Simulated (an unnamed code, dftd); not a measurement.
Reaction: Ge2H5 (SMILES [GeH3][GeH2], doublet) → Ge2H5- (SMILES [GeH3][GeH2-]) (an electron is taken up)
Each species at its own B3LYP-D3(BJ)/def2-TZVP minimum (unnamed code).

Quantity: adiabatic electron affinity (electronic), positive where energy is released, in eV. Radicals and triplets start from unrestricted determinants; spin-orbit coupling is neglected. Correlated methods leave the cores frozen (noble-gas shells, and filled d and f shells in the p block). No relativity. Double hybrids freeze cores in their MP2 part. def2-TZVPD holds few diffuse functions, which lowers the functionals' binding of the extra electron.

```csv
level,program,adiabatic electron affinity (eV)
PBE-D4/def2-TZVPD,unnamed code + dftd4,2.05
PBE/def2-TZVPD,unnamed code,2.01
B3LYP-D4/def2-TZVPD,unnamed code + dftd4,2.12
B3LYP/def2-TZVPD,unnamed code,2.06
r2SCANh-D4/def2-TZVPD,unnamed code + dftd4,1.87
r2SCANh/def2-TZVPD,unnamed code,1.86
CAM-B3LYP/def2-TZVPD,unnamed code,1.95
wB97M-V/def2-TZVPD,unnamed code,1.95
B2GP-PLYP-D4/def2-TZVPD,unnamed code + dftd4,1.87
B2GP-PLYP/def2-TZVPD,unnamed code,1.85
CCSD/aug-cc-pVTZ,unnamed code,1.85
CCSDT(Q)/aug-cc-pVDZ,unnamed code,1.88
```
